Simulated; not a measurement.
WOCl2, SMILES [W]([Cl])([Cl])=[O] (connectivity only; charge and spin as stated), neutral, multiplicity 3.

The structure is a stationary point at B3LYP-D3(BJ)/def2-SVP. The multiplicity is an assumed one; other spin states were not compared. The def2 effective core potentials stand for the cores of W; spin–orbit coupling is left out.

Two levels are set side by side: PBE/def2-SVPD and PBE0/def2-SVPD. Energy differences of separate SCF runs at the same geometry; the states with an electron removed or added have multiplicity 2 and 2. Differences are taken from unrounded values.

| quantity | PBE0 |
|---|---|
| vertical ionisation energy (eV) | 9.28 |
| vertical electron affinity (eV) | 1.92 |

Q: What does PBE give, and how far is it from PBE0? (An estimate is asked for; the answer gives what the named calculation found.)

A: 
```
quantity                          PBE  PBE minus PBE0
-------------------------------  ----  --------------
vertical ionisation energy (eV)  8.81           -0.47
vertical electron affinity (eV)  1.91           -0.01
```
